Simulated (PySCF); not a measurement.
Gas-phase reaction: 2 SnH2Cl2 → SnHCl3 + SnH3Cl

Energies from PySCF (xtb for GFN2), thermal terms from the rigid-rotor harmonic-oscillator model, ideal gas at 1 bar. † marks an energy on the PBE0/def2-TZVP geometry and frequencies; other levels use their own. CCSD(T) freezes the core. All species are closed-shell singlets. B3LYP is the form with VWN-RPA correlation. Sn: scalar-relativistic def2 core potential, no spin-orbit coupling. SnH2Cl2, SnHCl3, SnH3Cl: computed as isolated molecules; such fragments, hydroxides, amides, oligomers or adducts are transient or little studied in the gas. CCSD(T) isn't extrapolated to the basis-set limit.

```json
[
 {"level": "B3LYP/def2-TZVP†", "ΔH°(298 K), kJ": "…"},
 {"level": "CCSD(T)/def2-TZVPP†", "ΔH°(298 K), kJ": "…"},
 {"level": "GFN2-xTB", "ΔH°(298 K), kJ": "2"},
 {"level": "PBE0/def2-QZVP†", "ΔH°(298 K), kJ": "6"},
 {"level": "PBE0/def2-TZVP", "ΔH°(298 K), kJ": "6"}
]
```

**Question.** Complete the blanks.

**Answer.** 
- B3LYP/def2-TZVP†, ΔH°(298 K), kJ: 7
- CCSD(T)/def2-TZVPP†, ΔH°(298 K), kJ: 4
